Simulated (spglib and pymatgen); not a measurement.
Data:

```
Ce5AgSn3
1.0
    9.54342     0.00000     0.00000
   -4.77171     8.26484     0.00000
    0.00000     0.00000     6.56341
Ce Ag Sn
10 2 6
Cartesian
  2.72493   0.00000   1.64085
  6.81849   0.00000   4.92256
  1.36247   2.35986   4.92256
  3.40924   5.90498   1.64085
 -1.36247   2.35986   1.64085
 -3.40924   5.90498   4.92256
  0.00000   5.50990   0.00000
  4.77171   2.75495   0.00000
  4.77171   2.75495   3.28171
  0.00000   5.50990   3.28171
  0.00000   0.00000   0.00000
  0.00000   0.00000   3.28171
  6.00424   0.00000   1.64085
  3.53918   0.00000   4.92256
  3.00212   5.19983   4.92256
  1.76959   3.06502   1.64085
 -3.00212   5.19983   1.64085
 -1.76959   3.06502   4.92256
```

### Question
What is the symmetry of this crystal? Give space group, standard cell and sites.

### Answer
Hexagonal, point group 6/mmm, Pearson symbol hP18; the primitive cell holds 18 atoms. Sites, in one of the equivalent choices of origin:

Space group P6₃/mcm (No. 193); a = 9.5434 Å, b = 9.5434 Å, c = 6.5634 Å, α = 90.00°, β = 90.00°, γ = 120.00°

```json
[
 {"atom": "Ce", "site": "6g", "symmetry": "m2m", "x": "0.2855", "y": "0.2855", "z": "0.7500"},
 {"atom": "Ce", "site": "4d", "symmetry": "3.2", "x": "0.3333", "y": "0.6667", "z": "0.0000"},
 {"atom": "Ag", "site": "2b", "symmetry": "-3.m", "x": "0.0000", "y": "0.0000", "z": "0.0000"},
 {"atom": "Sn", "site": "6g", "symmetry": "m2m", "x": "0.3708", "y": "0.3708", "z": "0.2500"}
]
```

Structure: Materials Project mp-1213880, relaxed with DFT. Analysis: spglib and pymatgen, 0.01 Å.
